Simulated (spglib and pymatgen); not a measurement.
# NiRuS4 structure problem

```yaml
crystal:
  lattice:
    - [5.59467, 0.00000, 0.00000]
    - [0.00000, 5.65564, 0.00000]
    - [-0.06365, 0.00000, 5.67450]
  atoms:
    - { symbol: Ni, position: [0.50000, 0.50000, 0.00000] }
    - { symbol: Ni, position: [0.50000, 0.00000, 0.50000] }
    - { symbol: Ru, position: [0.00000, 0.50000, 0.50000] }
    - { symbol: Ru, position: [0.00000, 0.00000, 0.00000] }
    - { symbol: S, position: [0.11046, 0.11098, 0.38854] }
    - { symbol: S, position: [0.88954, 0.88902, 0.61146] }
    - { symbol: S, position: [0.88954, 0.61098, 0.11146] }
    - { symbol: S, position: [0.11046, 0.38902, 0.88854] }
    - { symbol: S, position: [0.39185, 0.89009, 0.89553] }
    - { symbol: S, position: [0.60815, 0.10991, 0.10447] }
    - { symbol: S, position: [0.60815, 0.39009, 0.60447] }
    - { symbol: S, position: [0.39185, 0.60991, 0.39553] }
```

Q: Write the same structure as an XYZ file.

A: 
```xyz
12
Lattice="5.5947 0.0000 0.0000 0.0000 5.6556 0.0000 -0.0636 0.0000 5.6745" Properties=species:S:1:pos:R:3 pbc="T T T"
Ni     2.7973     2.8278     0.0000
Ni     2.7655     0.0000     2.8373
Ru    -0.0318     2.8278     2.8373
Ru     0.0000     0.0000     0.0000
S      0.5933     0.6277     2.2048
S      4.9378     5.0280     3.4697
S      4.9696     3.4555     0.6325
S      0.5614     2.2002     5.0420
S      2.1353     5.0340     5.0817
S      3.3957     0.6216     0.5928
S      3.3639     2.2062     3.4301
S      2.1671     3.4494     2.2444
```

Structure: Materials Project mp-1220049, relaxed with DFT. By spglib and pymatgen, symprec 0.01 Å.
